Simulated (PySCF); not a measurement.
Gas-phase reaction: GaH3 + H2O ⇌ GaOH + 2 H2

Energies from PySCF (xtb for GFN2), thermal terms from the rigid-rotor harmonic-oscillator model, ideal gas at 1 bar. † marks an energy on the PBE0/def2-TZVP geometry and frequencies; other levels use their own. MP2 and CCSD(T) freeze the core. 6-31G* has spherical d functions here. All species are closed-shell singlets. B3LYP is the form with VWN-RPA correlation. Ga: all electrons, no relativistic terms. GaH3, GaOH: computed as isolated molecules; such fragments, hydroxides, amides, oligomers or adducts are transient or little studied in the gas. MP2 isn't extrapolated to the basis-set limit. CCSD(T) isn't extrapolated to the basis-set limit. Warning, point group unlike the PBE0 one: GaOH (GFN2-xTB).

```tsv
level	ΔH°(298 K), kJ
B3LYP/6-31G*	[?]
CCSD(T)/def2-SVP†	[?]
GFN2-xTB	-174
MP2/def2-TZVPP†	[?]
PBE0/def2-QZVP†	-33
PBE0/def2-SVP†	-32
r2SCAN/def2-TZVP†	[?]
ωB97X-V/def2-TZVP†	-38
```

**Question.** Some entries are withheld; supply them.

**Answer.** 
- B3LYP/6-31G*, ΔH°(298 K), kJ: -88
- CCSD(T)/def2-SVP†, ΔH°(298 K), kJ: -39
- MP2/def2-TZVPP†, ΔH°(298 K), kJ: -41
- r2SCAN/def2-TZVP†, ΔH°(298 K), kJ: -48
